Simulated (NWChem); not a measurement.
Molecule: C$_{2}$H$_{5}$FSi; SMILES C=C(F)[SiH3]

Program: NWChem. Structure relaxed at the PBE0/def2-SVP level. Level: PBE0/def2-SVP with SMD (1 M gas to 1 M solution), gas-phase geometry. Reactions with the solvent are ignored.

For solvent water:

- solvation free energy (kcal/mol): 2.5
- cavity-dispersion-structure term (kcal/mol): 4.5
- dipole in solution (D): 1.66

Q: How do the values read with solvent n-hexane instead?

A: 
| Item | Result |
|---|---|
| solvation free energy (kcal/mol) | -0.8 |
| cavity-dispersion-structure term (kcal/mol) | 0.0 |
| dipole in solution (D) | 1.42 |
